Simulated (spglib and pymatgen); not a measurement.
Input:

```
CELL_PARAMETERS angstrom
     -2.30084     3.73967     3.70613
      2.30084    -3.73967     3.70613
      2.30084     3.73967    -3.70613
ATOMIC_POSITIONS crystal
  Ce 0.29372 0.04372 0.25000
  Ce 0.70628 0.95628 0.75000
  Zn 0.10214 0.66386 0.43828
  Zn 0.89786 0.33614 0.56172
  Zn 0.72558 0.66386 0.06172
  Zn 0.27442 0.33614 0.93828
```

Determine the space group and list the independent atoms.

Orthorhombic, point group mmm, Pearson symbol oI12; the primitive cell holds 6 atoms. Sites, in one of the equivalent choices of origin:

Space group Imma (No. 74); a = 4.602 Å, b = 7.479 Å, c = 7.412 Å, α = 90.00°, β = 90.00°, γ = 90.00°

| atom | site | symmetry | x | y | z |
|---|---|---|---|---|---|
| Ce | 4e | mm2 | 0.0000 | 0.2500 | 0.0437 |
| Zn | 8h | m.. | 0.0000 | 0.0617 | 0.6639 |

The structure is the DFT-relaxed one (GGA, GGA+U or r2SCAN) of Materials Project entry mp-1077032. By spglib and pymatgen, symprec 0.01 Å.
